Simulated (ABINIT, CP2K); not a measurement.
A CP2K input for a self-consistent single point of Y₃Mg (P1, 4 atoms in the cell) (DFT PBEsol, GPW, DZVP-MOLOPT-SR-GTH basis, GTH-PBE potentials (GTH_POTENTIALS)):

```
&GLOBAL
  PROJECT run
  RUN_TYPE ENERGY_FORCE
  PRINT_LEVEL MEDIUM
&END GLOBAL
&FORCE_EVAL
  METHOD Quickstep
  STRESS_TENSOR ANALYTICAL
  &DFT
    BASIS_SET_FILE_NAME BASIS_MOLOPT
    POTENTIAL_FILE_NAME GTH_POTENTIALS
    &QS
      METHOD GPW
      EPS_DEFAULT 1E-11
    &END QS
    &MGRID
      CUTOFF 1000
      REL_CUTOFF 40
      NGRIDS 5
    &END MGRID
    &SCF
      SCF_GUESS ATOMIC
      EPS_SCF 1E-6
      MAX_SCF 100
      ADDED_MOS 8
      &DIAGONALIZATION
        ALGORITHM STANDARD
      &END DIAGONALIZATION
      &MIXING
        METHOD BROYDEN_MIXING
        ALPHA 0.2
        NBUFFER 12
        BETA 1.5
      &END MIXING
      &SMEAR ON
        METHOD FERMI_DIRAC
        ELECTRONIC_TEMPERATURE [K] 1160.45
      &END SMEAR
    &END SCF
    &KPOINTS
      SCHEME MONKHORST-PACK 6 6 2
      GAMMA_CENTERED T
    &END KPOINTS
    &XC
      &XC_FUNCTIONAL
        &PBE
          PARAMETRIZATION PBESOL
        &END PBE
      &END XC_FUNCTIONAL
    &END XC
    &PRINT
      &MO
        EIGENVALUES T
        OCCUPATION_NUMBERS T
        NDIGITS 8
        FILENAME mo
        &EACH
          QS_SCF 0
        &END EACH
        ADD_LAST NUMERIC
      &END MO
      &MULLIKEN ON
      &END MULLIKEN
    &END PRINT
  &END DFT
  &SUBSYS
    &CELL
      A 3.53643000 0.00000000 0.00000000
      B -1.76821500 3.06263800 0.00000000
      C 0.00000000 0.00000000 11.47128000
      PERIODIC XYZ
    &END CELL
    &COORD
      SCALED
      Y        0.00127600     0.00044200     0.49829400
      Y        0.33598500     0.66295800     0.24771000
      Y        0.33298600     0.67469400     0.75181100
      Mg      -0.00358100    -0.00476000     0.00218400
    &END COORD
    &KIND Y
      BASIS_SET DZVP-MOLOPT-SR-GTH-q11
      POTENTIAL GTH-PBE-q11
    &END KIND
    &KIND Mg
      BASIS_SET DZVP-MOLOPT-SR-GTH-q10
      POTENTIAL GTH-PBE-q10
    &END KIND
  &END SUBSYS
  &PRINT
    &FORCES ON
    &END FORCES
    &STRESS_TENSOR ON
    &END STRESS_TENSOR
  &END PRINT
&END FORCE_EVAL
```

Task: Give the ABINIT input for the same structure, mesh, smearing and functional.

Result: This is the input that was run; spellings and numerical settings could be chosen otherwise.

```
# Y3Mg, JTH v2.0 PBE PAW
pp_dirpath "./"
pseudos "Y.GGA_PBE-JTH.xml, Mg.GGA_PBE-JTH.xml"
acell 3*1.0
rprim
         6.6828841589    0.0000000000    0.0000000000
        -3.3414420795    5.7875470389    0.0000000000
         0.0000000000    0.0000000000   21.6775774989
natom 4
ntypat 2
znucl 39 12
typat 1 1 1 2
xcart
         0.0070504428    0.0025580958   10.8018068022
         0.0301130760    3.8369006098    5.3697527223
        -0.0291440578    3.9048232618   16.2974412170
         3.3334159356    5.7599983150    0.0473438293
ecut 544 eV
pawecutdg 1088 eV
ixc -116133
occopt 3
tsmear 0.1 eV
nband 29
kptopt 1
ngkpt 6 6 2
nshiftk 1
shiftk 0 0 0
nstep 60
tolvrs 1.0e-11
prtwf 0
prtden 0
prtvol 1
enunit 2
```

Basis settings and potentials, where a program has them, do not carry over. This input uses DFT, PBEsol, plane waves, PAW (JTH v2.0 PBE PAW, files made for PBE).

The starting cell comes from a database of computed structures (which also holds hypothetical and non-ambient phases and stackings), without a prior relaxation at this level. Its atoms were displaced at random from the sites of space group no. 187.
